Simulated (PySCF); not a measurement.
trifluoroiodomethane (CF3I), SMILES FC(F)(F)I. The structure is a stationary point at r2SCAN-D4/def2-SVP. The def2 effective core potentials stand for the cores of I; spin–orbit coupling is left out.

Computed equilibrium geometry at r2SCAN-D4/def2-SVP (PySCF confirms it by a frequency run) as a Z-matrix, and its point group:
point group C3v.
```
C
F 1 1.3252
F 1 1.3252 2 108.92
F 1 1.3252 2 108.92 3 118.66
I 1 2.1801 2 110.02 3 -120.67
```
